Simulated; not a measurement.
Bond length: PBE against B3LYP (VWN5) for 7 species with C–H bonds (Å; each level at its own relaxed geometries; where no basis is named, def2-TZVP; DFT functionals carry a dispersion term only where D3 is named).

| species | quantity | PBE | B3LYP (VWN5) | PBE − B3LYP (VWN5) |
|---|---|---|---|---|
| disilylmethane (SMILES [SiH3]C[SiH3]), singlet | mean C–H bond | 1.102 | 1.095 | +0.007 |
| Ga(Me)2Cl (SMILES [CH3][Ga]([CH3])[Cl]), singlet | mean C–H bond | 1.098 | 1.091 | +0.007 |
| Al(Me)(OH)2 (SMILES [CH3][Al]([OH])[OH]), singlet | mean C–H bond | 1.100 | 1.093 | +0.007 |
| Al(Me)3(NH3), singlet | mean C–H bond | 1.103 | 1.096 | +0.007 |
| Al(Me)3 (SMILES [CH3][Al]([CH3])[CH3]), singlet | mean C–H bond | 1.102 | 1.095 | +0.007 |
| Si(Me)4 (SMILES C[Si](C)(C)C), singlet | mean C–H bond | 1.101 | 1.093 | +0.007 |
| Ga(Me)3 (SMILES [CH3][Ga]([CH3])[CH3]), singlet | mean C–H bond | 1.100 | 1.093 | +0.007 |

Over these rows PBE lies above B3LYP (VWN5) in 7 and below it in 0. Mean signed difference +0.007 Å (median +0.007), mean absolute 0.007 Å. Range: +0.007 (disilylmethane (SMILES [SiH3]C[SiH3]), singlet) to +0.007 (disilylmethane (SMILES [SiH3]C[SiH3]), singlet); nearest: disilylmethane (SMILES [SiH3]C[SiH3]), singlet; Ga(Me)2Cl (SMILES [CH3][Ga]([CH3])[Cl]), singlet; Al(Me)(OH)2 (SMILES [CH3][Al]([OH])[OH]), singlet; Al(Me)3(NH3), singlet; Al(Me)3 (SMILES [CH3][Al]([CH3])[CH3]), singlet; Si(Me)4 (SMILES C[Si](C)(C)C), singlet; Ga(Me)3 (SMILES [CH3][Ga]([CH3])[CH3]), singlet.

B3LYP (VWN5) is itself an approximate functional, so these are differences between two approximations. How the rows were picked: each rests on the lowest structure that B3LYP (VWN5) found for a species, here main-group singlets alone whose bonds of this kind lie within 0.06 Å of each other, and only if it has the bonds drawn (isomer and cluster sets apart). 7 such values of this class stand on points that pass the checks (modes over 15 cm⁻¹, clear bonding, no singlet with degenerate open orbitals and, where defined, T1 under 0.022 for singlets or 0.03 for open shells and <S²> within 0.1 of the pure value); species with a large T1 in CCSD(T) are not taken. For 7 of them PBE reaches like points (same bonds, angles within 12°, torsions within 30°, angle sums at three-coordinate atoms within 8°) that pass too. All of them are shown. Differences are taken before rounding.
